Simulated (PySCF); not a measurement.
Gas-phase reaction: ZrCl4 + HOCl + HCl → ZrCl4.H2O + Cl2

Method: PySCF energies plus ideal-gas RRHO corrections (1 bar). † marks an energy on the PBE0/def2-TZVP geometry and frequencies; other levels use their own. MP2 freezes the core. All species are closed-shell singlets. Zr: scalar-relativistic def2 core potential, no spin-orbit coupling. Adducts (ZrCl4.H2O) have no counterpoise correction, and HF, PBE, BLYP, B3LYP and PBE0 lack dispersion. ZrCl4.H2O: computed as isolated molecules; such fragments, hydroxides, amides, oligomers or adducts are transient or little studied in the gas. MP2 isn't extrapolated to the basis-set limit.

MP2/def2-TZVPP† gives ΔH°(298 K) = -136 kJ.

**Question.** What do PBE/def2-SVP, PBE0/def2-TZVP, ωB97M-V/def2-TZVP† give?

**Answer.** PBE/def2-SVP: -135 kJ; PBE0/def2-TZVP: -122 kJ; ωB97M-V/def2-TZVP†: -135 kJ. For scale, ΔH°(298 K) is -136 kJ at this level, -135 kJ at ωB97M-V/def2-TZVP†, and runs from -238 to -100 kJ over the 17 levels computed.
